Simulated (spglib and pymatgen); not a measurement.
Total pair distribution g(r) of the ideal crystal, all pairs weighted alike, broadened by a Gaussian of σ = 0.08 Å:

| r (Å) | g(r) |
|---|---|
| 2.2 | 0.00 |
| 2.3 | 0.04 |
| 2.4 | 0.58 |
| 2.5 | 2.02 |
| 2.6 | 2.28 |
| 2.7 | 2.74 |
| 2.8 | 2.71 |
| 2.9 | 3.14 |
| 3.0 | 3.35 |
| 3.1 | 1.96 |
| 3.2 | 0.81 |
| 3.3 | 0.11 |
| 3.4 | 0.02 |
| 3.5 | 0.16 |
| 3.6 | 0.47 |
| 3.7 | 0.45 |
| 3.8 | 0.12 |
| 3.9 | 0.07 |
| 4.0 | 0.28 |
| 4.1 | 0.38 |
| 4.2 | 0.46 |
| 4.3 | 1.11 |
| 4.4 | 2.33 |
| 4.5 | 1.73 |
| 4.6 | 0.57 |
| 4.7 | 0.21 |
| 4.8 | 0.56 |
| 4.9 | 1.26 |
| 5.0 | 2.44 |
| 5.1 | 2.85 |
| 5.2 | 1.22 |
| 5.3 | 0.45 |
| 5.4 | 0.73 |
| 5.5 | 1.16 |
| 5.6 | 1.65 |
| 5.7 | 1.40 |
| 5.8 | 0.53 |
| 5.9 | 0.34 |
| 6.0 | 0.18 |

Task: Pick the candidate that matches the pair distribution.
A) Sc3Si3Ru, Pnma (No. 62), a = 11.7285 Å, b = 3.9985 Å, c = 10.3094 Å, α = β = γ = 90.00°
B) Al3(BRu2)2, P4/mmm (No. 123), a = b = 8.4822 Å, c = 2.9311 Å, α = β = γ = 90.00°
C) Sc6Al16Ru7, Fm-3m (No. 225), a = b = c = 12.3741 Å, α = β = γ = 90.00°

Result: C, Sc6Al16Ru7, Fm-3m (No. 225), a = b = c = 12.3741 Å, α = β = γ = 90.00°

Other candidates: Sc3Si3Ru, DFT-relaxed, Materials Project mp-1193608; Al3(BRu2)2, DFT-relaxed, Materials Project mp-541849.

The structure is the DFT-relaxed one (GGA, GGA+U or r2SCAN) of Materials Project entry mp-1192947. Analysis: spglib and pymatgen, 0.01 Å.
